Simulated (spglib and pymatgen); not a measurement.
Ho2Mn3Co14 structure problem

A powder of Ho$_{2}$Mn$_{3}$Co$_{14}$ is hexagonal.

Simulated powder pattern, Cu Kα, λ = 1.54184 Å (kinematic, ideal powder, no thermal factors, no anomalous dispersion; the 18 strongest lines at most, above 1 %, up to 2θ = 90°):

| 2θ (°) | I/Imax (%) |
|---|---|
| 27.09 | 10 |
| 30.70 | 41 |
| 34.78 | 9.7 |
| 37.52 | 42 |
| 39.83 | 7.7 |
| 41.59 | 30 |
| 43.60 | 57 |
| 43.78 | 100 |
| 44.33 | 32 |
| 47.23 | 16 |
| 49.23 | 15 |
| 59.44 | 7.8 |
| 63.50 | 16 |
| 63.92 | 17 |
| 66.22 | 11 |
| 72.04 | 15 |
| 80.06 | 15 |
| 81.22 | 18 |

### Question
Index the lines and give the lattice centring and cell parameters.

### Answer
Centring P, a = b = 8.304 Å, c = 8.173 Å, α = β = 90.00°, γ = 120.00°. Lines: 27.09° (2 0 -2 1), 30.70° (1 1 -2 2), 34.78° (2 1 -3 1), 37.52° (3 0 -3 0), 39.83° (2 1 -3 2), 41.59° (2 0 -2 3), 43.60° (2 2 -4 0), 43.78° (3 0 -3 2), 44.33° (0004), 47.23° (2 1 -3 3), 49.23° (2 2 -4 2), 59.44° (3 0 -3 4), 63.50° (4 1 -5 2), 63.92° (2 2 -4 4), 66.22° (3 2 -5 3), 72.04° (3 3 -6 2), 80.06° (6 0 -6 0), 81.22° (3 0 -3 6). The structure behind the pattern has space group P6₃/mmc (No. 194); the lines alone need not fix it.

The structure is the DFT-relaxed one (GGA, GGA+U or r2SCAN) of Materials Project entry mp-1201523. By spglib and pymatgen, symprec 0.01 Å.
